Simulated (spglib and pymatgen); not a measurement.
Simulated powder pattern, Co Kα, λ = 1.79026 Å (kinematic, ideal powder, no thermal factors, no anomalous dispersion; the 14 strongest lines at most, above 1 %, up to 2θ = 90°):

| 2θ (°) | I/Imax (%) |
|---|---|
| 20.56 | 20 |
| 31.06 | 82 |
| 33.89 | 64 |
| 35.49 | 88 |
| 36.01 | 100 |
| 39.49 | 28 |
| 46.62 | 50 |
| 51.85 | 32 |
| 60.63 | 32 |
| 61.68 | 19 |
| 64.41 | 18 |
| 69.69 | 18 |
| 72.27 | 18 |
| 84.71 | 21 |

**Question.** Which structure gives this pattern?
(A) InGaAs2, P-4m2 (No. 115), a = b = 4.2250 Å, c = 5.9622 Å, α = β = γ = 90.00°
(B) Sr2In4Au3, P-62m (No. 189), a = b = 15.0677 Å, c = 4.6159 Å, α = β = 90.00°, γ = 120.00°
(C) Sr11In3Ga4, Fm-3m (No. 225), a = b = c = 17.3745 Å, α = β = γ = 90.00°
(D) Sr21In8Pb7, Fm-3m (No. 225), a = b = c = 17.6990 Å, α = β = γ = 90.00°

**Answer.** C, Sr11In3Ga4, Fm-3m (No. 225), a = b = c = 17.3745 Å, α = β = γ = 90.00°

Other candidates: InGaAs2, DFT-relaxed, Materials Project mp-1223781; Sr21In8Pb7, DFT-relaxed, Materials Project mp-642281; Sr2In4Au3, DFT-relaxed, Materials Project mp-1209343.

Coordinates from mp-642418 of the Materials Project (computed, not measured). (spglib and pymatgen; tolerance 0.01 Å.)
